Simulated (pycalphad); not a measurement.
# Effect of Al content in Zn-Al

CALPHAD calculation (pycalphad, COST 507 light-alloy database (1999)), 1 atm. The database dates from 1999; later assessments differ in places, in temperatures and in the compounds included. Amounts are mole fractions of atoms.

Question: One of these alloys has its liquidus at 687 K, its solidus at 674 K, and holds hcp (Zn) 0.99, fcc 0.01 at 470 K. Which?
A. Zn-0.0785Al (wt.%)
B. Zn-1.277Al (wt.%)
C. Zn-0.6329Al (wt.%)

Answer: C, Zn-0.6329Al (wt.%). The others: Zn-0.0785Al (wt.%), liquidus 692, solidus 690; Zn-1.277Al (wt.%), liquidus 682, solidus 655
